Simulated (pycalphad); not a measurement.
Computed with pycalphad from the COST 507 light-alloy database (1999), at 1 atm. The database dates from 1999; later assessments differ in places, in temperatures and in the compounds included. Amounts are mole fractions of atoms. Kinetics are ignored, which matters at the lower temperatures.

Q: Give the equilibrium state of Zn-14.1Cu (at.%) at 57 °C.

A: 
```
T = 330.00 K, P = 101325 Pa, N = 1 mol of atoms
G = -18400 J/mol, H = -3195 J/mol, S = 46.08 J/(mol K)  (SER reference)
chemical potentials (J/mol): Zn -13783, Cu -46526
phase             fraction      x(Zn)      x(Cu)
HCP_A3              0.9242     0.8475     0.1525
HCP_ZN              0.0758     0.9987     0.0013
```

Q: Give the equilibrium state of Zn-14.1Cu (at.%) at 517 °C.

A: 
```
T = 790.00 K, P = 101325 Pa, N = 1 mol of atoms
G = -45870 J/mol, H = 11210 J/mol, S = 72.25 J/(mol K)  (SER reference)
chemical potentials (J/mol): Zn -41741, Cu -71027
phase             fraction      x(Zn)      x(Cu)
HCP_A3              0.7789     0.8345     0.1655
LIQUID              0.2211     0.9453     0.0547
```

HCP_A3 is hcp; HCP_ZN is hcp (Zn). In Cu-Zn the hcp model also describes the ε phase near CuZn₄.
